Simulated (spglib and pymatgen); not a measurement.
```cif
data_CGaY3
_chemical_formula_sum 'Y3 Ga1 C1'
_space_group_name_H-M_alt 'Pm-3m'
_space_group_IT_number 221
_space_group_name_Hall '-P 4 2 3'
_cell_length_a 4.85429
_cell_length_b 4.85429
_cell_length_c 4.85429
_cell_angle_alpha 90.000
_cell_angle_beta 90.000
_cell_angle_gamma 90.000
loop_
_atom_site_label
_atom_site_type_symbol
_atom_site_symmetry_multiplicity
_atom_site_Wyckoff_symbol
_atom_site_fract_x
_atom_site_fract_y
_atom_site_fract_z
_atom_site_occupancy
Y1 Y 3 c 0.00000 0.50000 0.50000 1
Ga1 Ga 1 a 0.00000 0.00000 0.00000 1
C1 C 1 b 0.50000 0.50000 0.50000 1
```

Problem. What layers does a cut along (110) meet, and what is the surface unit cell?

Solution. Surface mesh 4.854 Å × 6.865 Å, angle 90.0°, area 33.32 Å². The stacking repeats (up to a lateral shift) every 3.433 Å. Layers (atoms within 0.1 Å grouped), per mesh:

```tsv
layer	height (Å)	atoms	gap to next (Å)
1	0.00	Y2	1.72
2	1.72	C Y Ga	1.72
```

Coordinates from mp-10601 of the Materials Project (computed, not measured). Worked out with spglib and pymatgen to 0.01 Å.
